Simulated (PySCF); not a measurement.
Al2(mu-Cl)2(H)4 (Al₂Cl₂H₄), SMILES [AlH2][Cl].[AlH2][Cl] (of the two monomers; the molecule is their bridged dimer), neutral, multiplicity 1. Atoms are numbered in the order given.

```xyz
8

Al     0.0000     0.0000     1.6427
Al     0.0000     0.0000    -1.6427
Cl     0.0000     1.6366     0.0000
H     -1.4169     0.0000     2.3333
H      1.4169     0.0000     2.3333
Cl     0.0000    -1.6366     0.0000
H     -1.4169     0.0000    -2.3333
H      1.4169     0.0000    -2.3333
```

Geometry optimised at PBE0-D3(BJ)/def2-SVP. The isomer is the one that the SMILES or the coordinates give; other isomers of the formula were not compared.

Level of theory: TDDFT-PBE/def2-SVPD in PySCF.

Vertical excitations. Gas-phase values at a fixed geometry. State labels are in the subgroup D2h.

```
state  symmetry  energy (eV)  λ (nm)      f                          main pairs
-----  --------  -----------  ------  -----  ----------------------------------
S1          B1g         5.40     230  0.000                     HOMO→LUMO 100 %
S2           Au         5.86     212  0.000                    HOMO−1→LUMO 99 %
S3          B2g         6.29     197  0.000                    HOMO→LUMO+1 99 %
S4          B3u         6.43     193  0.006                    HOMO→LUMO+2 98 %
S5          B3g         6.56     189  0.000                   HOMO−2→LUMO 100 %
S6          B3u         6.76     183  0.005                  HOMO−1→LUMO+1 94 %
S7           Au         6.82     182  0.000                    HOMO→LUMO+3 99 %
S8          B2g         6.89     180  0.000                  HOMO−1→LUMO+2 99 %
S9          B3u         7.00     177  0.002                    HOMO−3→LUMO 85 %
S10         B3u         7.14     174  0.128  HOMO→LUMO+4 72 %, HOMO−3→LUMO 13 %
T1          B1g         5.18     239      0                      HOMO→LUMO 99 %
T2           Au         5.58     222      0                    HOMO−1→LUMO 97 %
T3          B2g         6.10     203      0                    HOMO→LUMO+1 96 %
T4          B3u         6.22     199      0                    HOMO→LUMO+2 90 %
```
Triplets are in the Tamm–Dancoff approximation, which puts them higher than full response would, so one can lie above its singlet here.
